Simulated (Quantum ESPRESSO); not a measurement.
Output of a Quantum ESPRESSO run (abridged):

```
     file Zn.pbe-dn-rrkjus_psl.1.0.0.UPF: wavefunction(s)  3D renormalized
     G-vector sticks info
     --------------------
     sticks:   dense  smooth     PW     G-vecs:    dense   smooth      PW
     Sum        2705    1799    551                90123    49105    8233

     bravais-lattice index     =            7
     lattice parameter (alat)  =      10.2045  a.u.
     unit-cell volume          =    1027.1991 (a.u.)^3
     number of atoms/cell      =            8
     number of atomic types    =            3
     number of electrons       =        52.00
     number of Kohn-Sham states=           31
     kinetic-energy cutoff     =      50.0000  Ry
     charge density cutoff     =     300.0000  Ry
     scf convergence threshold =      1.0E-10
     mixing beta               =       0.5000
     number of iterations used =            8  plain     mixing
     Exchange-correlation= PBE
                           (   1   4   3   4   0   0   0)

     crystal axes: (cart. coord. in units of alat)
               a(1) = (   0.500000  -0.500000   0.966667 )
               a(2) = (   0.500000   0.500000   0.966667 )
               a(3) = (  -0.500000  -0.500000   0.966667 )

     reciprocal axes: (cart. coord. in units 2 pi/alat)
               b(1) = (  1.000000 -1.000000  0.000000 )
               b(2) = (  0.000000  1.000000  0.517241 )
               b(3) = ( -1.000000  0.000000  0.517241 )

     ./Zn.pbe-dn-rrkjus_psl.1.0.0.UPF
     Pseudo is Ultrasoft + core correction, Zval = 12.0
     Using radial grid of 1201 points,  6 beta functions with:
     Q(r) pseudized with 0 coefficients

     ./Si.pbe-n-rrkjus_psl.1.0.0.UPF
     Pseudo is Ultrasoft + core correction, Zval =  4.0
     Using radial grid of 1141 points,  6 beta functions with:
     Q(r) pseudized with 0 coefficients

     ./P.pbe-n-rrkjus_psl.1.0.0.UPF
     Pseudo is Ultrasoft + core correction, Zval =  5.0
     Using radial grid of 1147 points,  6 beta functions with:
     Q(r) pseudized with 0 coefficients

     atomic species   valence    mass     pseudopotential
     Zn               12.00    65.38000     Zn( 1.00)
     Si                4.00    28.08500     Si( 1.00)
     P                 5.00    30.97380     P ( 1.00)

      8 Sym. Ops. (no inversion) found ( 4 have fractional translation)

   Cartesian axes

     site n.     atom                  positions (alat units)
         1        Zn     tau(   1) = (   0.0000000   0.0000000   0.0000000  )
         2        Zn     tau(   2) = (  -0.5000000   0.0000000   0.4833333  )
         3        Si     tau(   3) = (   0.0000000   0.0000000   0.9666667  )
         4        Si     tau(   4) = (   0.0000000   0.5000000   0.4833333  )
         5        P      tau(   5) = (  -0.2500000   0.2310000   1.2083333  )
         6        P      tau(   6) = (   0.2310000   0.2500000   0.7250000  )
         7        P      tau(   7) = (  -0.2500000   0.2690000   0.2416667  )
         8        P      tau(   8) = (  -0.7310000   0.2500000  -0.2416667  )

     number of k points=    13  Gaussian smearing, width (Ry)=  0.0037
                       cart. coord. in units 2pi/alat
        k(    1) = (   0.0000000   0.0000000   0.0000000), wk =   0.0312500
        k(    2) = (  -0.2500000   0.0000000   0.1293103), wk =   0.2500000
        k(    3) = (   0.5000000   0.0000000  -0.2586207), wk =   0.1250000
   [... 10 lines left out ...]

     Dense  grid:    90123 G-vectors     FFT dimensions: (  72,  72,  72)

     Smooth grid:    49105 G-vectors     FFT dimensions: (  60,  60,  60)

     Initial potential from superposition of free atoms

     starting charge      51.9911, renormalised to      52.0000

     Self-consistent Calculation

     iteration #  1     ecut=    50.00 Ry     beta= 0.50
     Davidson diagonalization with overlap
     ethr =  1.00E-02,  avg # of iterations =  4.6

     Threshold (ethr) on eigenvalues was too large:
     Diagonalizing with lowered threshold

     Davidson diagonalization with overlap
     ethr =  4.31E-04,  avg # of iterations =  2.1

     total energy              =    -375.87233408 Ry
     estimated scf accuracy    <       0.22874039 Ry

     iteration #  2     ecut=    50.00 Ry     beta= 0.50
     Davidson diagonalization with overlap
     ethr =  4.40E-04,  avg # of iterations =  2.0

     total energy              =    -375.89403177 Ry
     estimated scf accuracy    <       0.03311979 Ry

     iteration #  3     ecut=    50.00 Ry     beta= 0.50
     Davidson diagonalization with overlap
     ethr =  6.37E-05,  avg # of iterations =  7.2

     total energy              =    -375.89864615 Ry
     estimated scf accuracy    <       0.00822849 Ry

   [... 7 blocks of this kind left out ...]

     iteration # 11     ecut=    50.00 Ry     beta= 0.50
     Davidson diagonalization with overlap
     ethr =  1.16E-11,  avg # of iterations =  2.2

     total energy              =    -375.89999703 Ry
     estimated scf accuracy    <          8.3E-10 Ry

     iteration # 12     ecut=    50.00 Ry     beta= 0.50
     Davidson diagonalization with overlap
     ethr =  1.60E-12,  avg # of iterations =  3.2

     End of self-consistent calculation

          k = 0.0000 0.0000 0.0000 (  6163 PWs)   bands (ev):

    -6.2562  -3.3179  -3.3179  -3.3119  -1.8231   0.0600   0.1231   0.1231
     0.1236   0.2509   0.2704   0.2800   0.3877   0.3951   0.3951   0.5526
     2.0864   2.4169   2.4169   2.7478   3.2931   4.4459   4.4459   6.6206
     6.6206   6.7747   8.0738   8.6348   9.3523  10.0861  10.0861

          k =-0.2500 0.0000 0.1293 (  6131 PWs)   bands (ev):

    -5.9841  -3.9230  -3.4963  -3.4129  -1.3028  -0.1329   0.0556   0.1334
     0.1402   0.1837   0.2403   0.2820   0.3396   0.3825   0.4947   0.9202
     2.0704   2.3075   2.8650   3.1677   3.4285   4.3866   4.5996   5.1849
     5.9634   6.4376   9.1957   9.4643   9.6771   9.9279  10.0690

   [... 11 blocks of this kind left out ...]

     the Fermi energy is     7.0834 ev

!    total energy              =    -375.89999703 Ry
     estimated scf accuracy    <          5.1E-11 Ry
     smearing contrib. (-TS)   =      -0.00000000 Ry
     internal energy E=F+TS    =    -375.89999703 Ry

     The total energy is F=E-TS. E is the sum of the following terms:
     one-electron contribution =    -182.66302093 Ry
     hartree contribution      =     135.30803075 Ry
     xc contribution           =    -124.31347329 Ry
     ewald contribution        =    -204.23153354 Ry

     convergence has been achieved in  12 iterations

     Forces acting on atoms (cartesian axes, Ry/au):

     atom    1 type  1   force =     0.00000000   -0.00000000   -0.00000000
     atom    2 type  1   force =     0.00000000   -0.00000000    0.00000000
     atom    3 type  2   force =    -0.00000000    0.00000000    0.00000000
     atom    4 type  2   force =     0.00000000    0.00000000   -0.00000000
     atom    5 type  3   force =     0.00000000    0.00567626   -0.00000000
     atom    6 type  3   force =     0.00567626    0.00000000   -0.00000000
     atom    7 type  3   force =    -0.00000000   -0.00567626    0.00000000
     atom    8 type  3   force =    -0.00567626   -0.00000000   -0.00000000

     Total force =     0.011353     Total SCF correction =     0.000005

          total   stress  (Ry/bohr**3)                   (kbar)     P=       11.35
   0.00007020   0.00000000   0.00000000           10.33        0.00        0.00
   0.00000000   0.00007020  -0.00000000            0.00       10.33       -0.00
   0.00000000  -0.00000000   0.00009113            0.00       -0.00       13.41

   JOB DONE.
```

Question: Write an input that gives this output.

Answer: Other spellings and defaults could give the same log, and not every line can be read from it. The input that was run (DFT, PBE, plane waves, PSlibrary ultrasoft (PBE) pseudopotentials):

```fortran
&CONTROL
    calculation = 'scf',
    prefix = 'scf',
    outdir = './tmp/',
    pseudo_dir = './',
    tprnfor = .true.,
    tstress = .true.,
/
&SYSTEM
    ibrav = 7,
    A = 5.40000000,
    C = 10.44000000,
    nat = 8,
    ntyp = 3,
    ecutwfc = 50,
    ecutrho = 300,
    occupations = 'smearing',
    smearing = 'gaussian',
    degauss = 0.0036749,
/
&ELECTRONS
    conv_thr = 1.0d-10,
    mixing_beta = 0.5,
/
ATOMIC_SPECIES
Zn    65.3800  Zn.pbe-dn-rrkjus_psl.1.0.0.UPF
Si    28.0850  Si.pbe-n-rrkjus_psl.1.0.0.UPF
P     30.9738  P.pbe-n-rrkjus_psl.1.0.0.UPF
ATOMIC_POSITIONS {crystal}
Zn    0.00000000    0.00000000    0.00000000
Zn   -0.50000000    0.25000000    0.75000000
Si    0.00000000    0.50000000    0.50000000
Si   -0.50000000    0.75000000    0.25000000
P    -0.48100000    0.85600000    0.87500000
P    -0.01900000    0.62500000    0.14400000
P    -0.51900000    0.39400000    0.37500000
P    -0.98100000    0.12500000    0.60600000
K_POINTS {automatic}
4 4 4  0 0 0
```

The starting cell has typed, rounded lattice constants, without a prior relaxation at this level.
